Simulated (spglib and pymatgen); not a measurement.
Simulated powder pattern, Fe Kα, λ = 1.93735 Å (kinematic, ideal powder, no thermal factors, no anomalous dispersion; the 14 strongest lines at most, above 1 %, up to 2θ = 90°):

```json
[
 {"2θ (°)": "26.02", "I/Imax (%)": "1.5"},
 {"2θ (°)": "39.83", "I/Imax (%)": "100"},
 {"2θ (°)": "40.06", "I/Imax (%)": "25"},
 {"2θ (°)": "49.22", "I/Imax (%)": "28"},
 {"2θ (°)": "65.26", "I/Imax (%)": "26"},
 {"2θ (°)": "72.16", "I/Imax (%)": "9.8"},
 {"2θ (°)": "72.62", "I/Imax (%)": "19"},
 {"2θ (°)": "85.74", "I/Imax (%)": "27"},
 {"2θ (°)": "85.89", "I/Imax (%)": "13"},
 {"2θ (°)": "86.48", "I/Imax (%)": "3.3"}
]
```

**Question.** Which structure gives this pattern?
A. Sm2Bi, I4/mmm (No. 139), a = b = 4.5732 Å, c = 17.8384 Å, α = β = γ = 90.00°
B. SmBi3, I4/mmm (No. 139), a = b = 4.6522 Å, c = 11.3125 Å, α = β = γ = 90.00°
C. BiPd3, Fm-3m (No. 225), a = b = c = 6.5262 Å, α = β = γ = 90.00°
D. PmSm3, I4/mmm (No. 139), a = b = 5.1436 Å, c = 10.2902 Å, α = β = γ = 90.00°

**Answer.** B, SmBi3, I4/mmm (No. 139), a = b = 4.6522 Å, c = 11.3125 Å, α = β = γ = 90.00°

Other candidates: BiPd3, DFT-relaxed, Materials Project mp-1227285; PmSm3, DFT-relaxed, Materials Project mp-1186633; Sm2Bi, DFT-relaxed, Materials Project mp-1206229.

The structure is the DFT-relaxed one (GGA, GGA+U or r2SCAN) of Materials Project entry mp-972658. Worked out with spglib and pymatgen to 0.01 Å.
